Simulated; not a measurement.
# How far to go with the plane-wave cutoff: TaPt2 (Cm, 6 atoms in the cell)

```
CELL_PARAMETERS angstrom
      4.20702    -2.40100     0.00000
      4.20702     2.40100     0.00000
      0.00000     0.00000     4.75530
ATOMIC_POSITIONS crystal
  Ta 0.76914 0.23086 0.26051
  Ta 0.23086 0.76914 0.75000
  Pt 0.55590 0.11978 0.75000
  Pt 0.44410 0.88022 0.25000
  Pt 0.11978 0.55590 0.25000
  Pt 0.88022 0.44410 0.75000
```

Method of the run: PBEsol, default PAW files made with PBE (plane waves).

Base settings: basis.ecutwfc = 420 eV; kpoints.mp_grid.grid = 4 4 3; hamiltonian.xc = pbesol; hamiltonian.pseudopotentials = {kind: paw} (the program's default PAW files); scf.occupations.method = fermi_dirac; scf.occupations.width = 0.1 eV.

The second cell is the first with its lattice scaled by 0.98.

The mesh stays at the base's, so the ladder's end is converged at best in this setting alone.

The first pressure column holds the program's estimate of the finite-basis (Pulay) stress, which hides part of the cutoff error; the other is without it.

Only quantities that move along the ladder and can be compared are tabulated.

The count of work is k-points × plane waves × bands × iterations; it is no time. 

The starting cell comes from a database of computed structures (which also holds hypothetical and non-ambient phases and stackings), without a prior relaxation at this level. Its lattice was rescaled by up to half a per cent. One atom was moved a little off its site on purpose. Spin polarisation is off. Without a gap this mesh is coarse (it stands for a supercell whose shortest vector is 14 Å).

```tsv
basis.ecutwfc	free energy less the last step's (meV/atom)	energy of the compressed cell less the first (meV/atom)	pressure (GPa)	pressure without the Pulay estimate (GPa)	largest difference of a force vector from the last step's (eV/Å)	count of work / last
145 eV	43979.88	-450.74	-50.50	-1335.51	1.995	0.085
170 eV	20243.90	257.35	-35.23	-766.55	0.912	0.092
190 eV	10615.70	-84.43	-15.17	-469.73	1.025	0.098
210 eV	5257.24	44.18	1.12	-270.30	0.593	0.11
230 eV	2407.25	97.25	6.70	-144.60	0.231	0.13
250 eV	1047.40	54.16	1.15	-74.18	0.159	0.15
295 eV	132.95	39.62	-2.06	-14.91	0.045	0.16
335 eV	16.80	40.18	-2.18	-4.11	0.010	0.19
380 eV	2.99	40.02	-2.16	-2.32	0.001	0.23
420 eV	1.64	39.94	-2.18	-2.24	0.000	0.26
460 eV	0.87	39.88	-2.18	-2.23	0.000	0.31
505 eV	0.43	39.86	-2.19	-2.21	0.000	0.35
565 eV	0.24	39.86	-2.19	-2.19	0.000	0.42
630 eV	0.14	39.86	-2.19	-2.19	0.000	0.49
735 eV	0.07	39.85	-2.19	-2.19	0.000	0.62
840 eV	0.03	39.85	-2.19	-2.19	0.000	0.75
1010 eV	0.00	39.85	-2.19	-2.19	0.000	1.0
```

Coarsest basis.ecutwfc that holds the energy of the compressed cell less the first within 2 meV/atom of the last step, with all finer ones: 295 eV, at 0.16 of the last step's count of work; the step before is off by 14 meV/atom.

Coarsest basis.ecutwfc that holds the pressure without the Pulay estimate within 0.1 GPa of the last step, with all finer ones: 420 eV, at 0.26 of the last step's count of work; the step before is off by 0.13 GPa.

Coarsest basis.ecutwfc that holds the pressure within 0.05 GPa of the last step, with all finer ones: 335 eV, at 0.19 of the last step's count of work; the step before is off by 0.13 GPa.

The energy difference between the two cells stays within 1 meV/atom of the last step's from 295 eV on, the total only from 460 eV on: much of the error is common to both cells and cancels.

At the lowest cutoff the pressure without the Pulay estimate lies 1330 GPa under the last step's, the usual sign of Pulay stress in an incomplete plane-wave basis.

Keys are those of the program.
